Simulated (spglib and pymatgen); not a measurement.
**LiNiAsO₄: one structure**

Space group Pnma (No. 62); a = 10.4470 Å, b = 5.9843 Å, c = 4.9300 Å, α = β = γ = 90.00°

| atom | site | symmetry | x | y | z |
|---|---|---|---|---|---|
| Li | 4a | -1 | 0.0000 | 0.0000 | 0.0000 |
| Ni | 4c | .m. | 0.2280 | 0.7500 | 0.4937 |
| As | 4c | .m. | 0.0938 | 0.2500 | 0.4356 |
| O | 4c | .m. | 0.0964 | 0.2500 | 0.7819 |
| O | 4c | .m. | 0.4425 | 0.2500 | 0.2049 |
| O | 8d | 1 | 0.1699 | 0.0279 | 0.2729 |

Which reflections appear in the electron diffraction pattern down [210]?

one of each Friedel pair, out to 0.88 1/Å (kinematic intensities, thin crystal, no double diffraction; above 0.5 % of the strongest):

```json
[
 {"hkl": "1 -2 1", "g (1/Å)": "0.402", "d (Å)": "2.485", "I (%)": "100"},
 {"hkl": "1 -2 -1", "g (1/Å)": "0.402", "d (Å)": "2.485", "I (%)": "100"},
 {"hkl": "002", "g (1/Å)": "0.406", "d (Å)": "2.465", "I (%)": "17"},
 {"hkl": "1 -2 2", "g (1/Å)": "0.534", "d (Å)": "1.872", "I (%)": "5.0"},
 {"hkl": "1 -2 -2", "g (1/Å)": "0.534", "d (Å)": "1.872", "I (%)": "5.0"},
 {"hkl": "2 -4 0", "g (1/Å)": "0.695", "d (Å)": "1.438", "I (%)": "2.0"},
 {"hkl": "1 -2 3", "g (1/Å)": "0.701", "d (Å)": "1.427", "I (%)": "11"},
 {"hkl": "1 -2 -3", "g (1/Å)": "0.701", "d (Å)": "1.427", "I (%)": "11"},
 {"hkl": "2 -4 1", "g (1/Å)": "0.724", "d (Å)": "1.381", "I (%)": "2.0"},
 {"hkl": "2 -4 -1", "g (1/Å)": "0.724", "d (Å)": "1.381", "I (%)": "2.0"},
 {"hkl": "2 -4 2", "g (1/Å)": "0.805", "d (Å)": "1.242", "I (%)": "6.9"},
 {"hkl": "2 -4 -2", "g (1/Å)": "0.805", "d (Å)": "1.242", "I (%)": "6.9"},
 {"hkl": "004", "g (1/Å)": "0.811", "d (Å)": "1.233", "I (%)": "89"},
 {"hkl": "1 -2 4", "g (1/Å)": "0.883", "d (Å)": "1.133", "I (%)": "17"},
 {"hkl": "1 -2 -4", "g (1/Å)": "0.883", "d (Å)": "1.133", "I (%)": "17"}
]
```

Structure: Materials Project mp-22243, relaxed with DFT. By spglib and pymatgen, symprec 0.01 Å.
